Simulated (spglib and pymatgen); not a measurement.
TmTe2: a form to analyse

```cif
data_Te4Tm2
_chemical_formula_sum 'Tm2 Te4'
_space_group_name_H-M_alt 'P4/nmm :1'
_space_group_IT_number 129
_space_group_name_Hall 'P 4ab 2ab -1ab'
_cell_length_a 4.42591
_cell_length_b 4.42591
_cell_length_c 8.78349
_cell_angle_alpha 90.000
_cell_angle_beta 90.000
_cell_angle_gamma 90.000
loop_
_space_group_symop_operation_xyz
  'x, y, z'
  '-y+1/2, x+1/2, z'
  '-x, -y, z'
  'y+1/2, -x+1/2, z'
  'x+1/2, -y+1/2, -z'
  '-y, -x, -z'
  '-x+1/2, y+1/2, -z'
  'y, x, -z'
  '-x+1/2, -y+1/2, -z'
  'y, -x, -z'
  'x+1/2, y+1/2, -z'
  '-y, x, -z'
  '-x, y, z'
  'y+1/2, x+1/2, z'
  'x, -y, z'
  '-y+1/2, -x+1/2, z'
loop_
_atom_site_label
_atom_site_type_symbol
_atom_site_symmetry_multiplicity
_atom_site_Wyckoff_symbol
_atom_site_fract_x
_atom_site_fract_y
_atom_site_fract_z
_atom_site_occupancy
Tm1 Tm 2 c 0.50000 0.00000 0.27085 1
Te1 Te 2 a 0.00000 0.00000 0.00000 1
Te2 Te 2 c 0.00000 0.50000 0.37208 1
```

### Question
List the strongest reflections for Cu Kα radiation (λ = 1.54184 Å).

### Answer
Simulated powder pattern, Cu Kα, λ = 1.54184 Å (kinematic, ideal powder, no thermal factors, no anomalous dispersion; the 30 strongest lines at most, above 1 %, up to 2θ = 90°):

```csv
2θ (°),d (Å),I/Imax (%),hkl
22.49,3.952,22,(101)
28.52,3.130,29,(110)
28.63,3.117,13,(102)
30.32,2.948,92,(111)
30.53,2.928,33,(003)
35.21,2.549,100,(112)
36.81,2.442,60,(103)
40.77,2.213,68,(200)
41.11,2.196,4.3,(004)
47.06,1.931,7.2,(211)
50.58,1.805,4.9,(212)
51.78,1.765,30,(203)
56.09,1.640,36,(213)
56.35,1.633,16,(105)
59.03,1.565,23,(220)
59.28,1.559,5.8,(204)
60.43,1.532,5.4,(115)
66.85,1.400,5.4,(310)
67.38,1.390,10,(106)
67.80,1.382,18,(311)
67.92,1.380,13,(223)
70.64,1.334,26,(312)
71.10,1.326,8.0,(116)
71.63,1.317,8.6,(303)
71.85,1.314,16,(215)
81.84,1.177,12,(216)
85.84,1.132,11,(323)
86.06,1.130,5.0,(305)
88.33,1.106,7.6,(400)
89.54,1.095,3.9,(315)
```

The structure is the DFT-relaxed one (GGA, GGA+U or r2SCAN) of Materials Project entry mp-1072729. By spglib and pymatgen, symprec 0.01 Å.
